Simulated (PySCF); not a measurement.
Gas-phase reaction: TeO2 + 2 NO + 2 F2 ⇌ TeF4 + 2 NO2

Method: PySCF energies plus ideal-gas RRHO corrections (1 bar). † marks an energy on the PBE0/def2-TZVP geometry and frequencies. Open shells (unrestricted): NO (multiplicity 2, electronic degeneracy 4), NO2 (multiplicity 2); the rest are closed-shell singlets. Spin-orbit splitting is ignored; it lowers the true energy and changes the entropy of NO. B3LYP is the form with VWN-RPA correlation. Te: scalar-relativistic def2 core potential, no spin-orbit coupling. The harmonic model lacks anharmonicity and excited electronic states, which grow with temperature; levels with a mode under 35 cm⁻¹ are left out.

ΔH° and ΔS° at 298 K: B3LYP/def2-TZVP† -1028 kJ, -290 J/K; M06-2X/def2-TZVP† -1075 kJ, -290 J/K; PBE0/def2-SVP† -1083 kJ, -290 J/K.

Problem. With the heat capacities included, give log10 K (1 bar) at 600, 1200, 1400, 2000, 2500 K from B3LYP/def2-TZVP†, M06-2X/def2-TZVP†, PBE0/def2-SVP†.

Solution. 
```csv
T (K),B3LYP/def2-TZVP†,M06-2X/def2-TZVP†,PBE0/def2-SVP†
600,74.4,78.4,79.1
1200,29.8,31.8,32.1
1400,23.4,25.2,25.5
2000,12.1,13.3,13.5
2500,6.9,7.8,8.0
```
